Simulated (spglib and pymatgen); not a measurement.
## InH$_{4}$CSeO$_{7}$ in P-1

Space group P-1 (No. 2); a = 5.3978 Å, b = 7.2511 Å, c = 9.4794 Å, α = 99.55°, β = 102.10°, γ = 105.87°

```json
[
 {"atom": "In", "site": "2i", "symmetry": "1", "x": "0.1170", "y": "0.0446", "z": "0.3284"},
 {"atom": "H", "site": "2i", "symmetry": "1", "x": "0.7943", "y": "0.2753", "z": "0.3847"},
 {"atom": "H", "site": "2i", "symmetry": "1", "x": "0.8808", "y": "0.3186", "z": "0.2369"},
 {"atom": "H", "site": "2i", "symmetry": "1", "x": "0.6100", "y": "0.3099", "z": "0.0215"},
 {"atom": "H", "site": "2i", "symmetry": "1", "x": "0.8410", "y": "0.5151", "z": "0.0785"},
 {"atom": "C", "site": "2i", "symmetry": "1", "x": "0.1348", "y": "0.0810", "z": "0.0127"},
 {"atom": "Se", "site": "2i", "symmetry": "1", "x": "0.5238", "y": "0.3030", "z": "0.6326"},
 {"atom": "O", "site": "2i", "symmetry": "1", "x": "0.0560", "y": "0.7134", "z": "0.6650"},
 {"atom": "O", "site": "2i", "symmetry": "1", "x": "0.5305", "y": "0.2636", "z": "0.4484"},
 {"atom": "O", "site": "2i", "symmetry": "1", "x": "0.2015", "y": "0.1270", "z": "0.8991"},
 {"atom": "O", "site": "2i", "symmetry": "1", "x": "0.2746", "y": "0.1583", "z": "0.1452"},
 {"atom": "O", "site": "2i", "symmetry": "1", "x": "0.2514", "y": "0.7954", "z": "0.2800"},
 {"atom": "O", "site": "2i", "symmetry": "1", "x": "0.2087", "y": "0.1218", "z": "0.5858"},
 {"atom": "O", "site": "2i", "symmetry": "1", "x": "0.7987", "y": "0.3741", "z": "0.0755"}
]
```

Problem. List all atoms of the conventional cell.

Solution. 28 atoms, in fractional coordinates:

```tsv
atom	x	y	z
In	0.1170	0.0446	0.3284
In	0.8830	0.9554	0.6716
H	0.2057	0.7247	0.6153
H	0.7943	0.2753	0.3847
H	0.1192	0.6814	0.7631
H	0.8808	0.3186	0.2369
H	0.3900	0.6901	0.9785
H	0.6100	0.3099	0.0215
H	0.1590	0.4849	0.9215
H	0.8410	0.5151	0.0785
C	0.1348	0.0810	0.0127
C	0.8652	0.9190	0.9873
Se	0.4762	0.6970	0.3674
Se	0.5238	0.3030	0.6326
O	0.0560	0.7134	0.6650
O	0.9440	0.2866	0.3350
O	0.4695	0.7364	0.5516
O	0.5305	0.2636	0.4484
O	0.2015	0.1270	0.8991
O	0.7985	0.8730	0.1009
O	0.2746	0.1583	0.1452
O	0.7254	0.8417	0.8548
O	0.2514	0.7954	0.2800
O	0.7486	0.2046	0.7200
O	0.2087	0.1218	0.5858
O	0.7913	0.8782	0.4142
O	0.2013	0.6259	0.9245
O	0.7987	0.3741	0.0755
```

The structure is the DFT-relaxed one (GGA, GGA+U or r2SCAN) of Materials Project entry mp-1192992. Worked out with spglib and pymatgen to 0.01 Å.
